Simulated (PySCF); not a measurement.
Gas-phase reaction: 2 CHF₂ + CH₃F + HF ⇌ 3 CH₂F₂

Method: PySCF energies (xtb for GFN2) plus ideal-gas RRHO corrections (1 bar). † marks an energy on the PBE0/def2-TZVP geometry and frequencies; other levels use their own. MP2 freezes the core. 6-31G* has spherical d functions here. Open shells (unrestricted): CHF₂ (multiplicity 2); the rest are closed-shell singlets. GFN2 has no spin-polarisation term. CHF₂: computed as isolated molecules; such fragments, hydroxides, amides, oligomers or adducts are transient or little studied in the gas. MP2 isn't extrapolated to the basis-set limit.

```tsv
level	ΔH°(298 K), kJ
BLYP/def2-TZVP†	___
GFN2-xTB	-482
HF/6-31G*	___
MP2/def2-SVP†	___
MP2/def2-TZVPP†	-365
PBE0/def2-SVP†	-367
r2SCAN/def2-TZVP†	-333
ωB97M-V/def2-TZVP†	___
```

Task: Complete the blanks.

Result: 
- BLYP/def2-TZVP†, ΔH°(298 K), kJ: -330
- HF/6-31G*, ΔH°(298 K), kJ: -305
- MP2/def2-SVP†, ΔH°(298 K), kJ: -369
- ωB97M-V/def2-TZVP†, ΔH°(298 K), kJ: -369
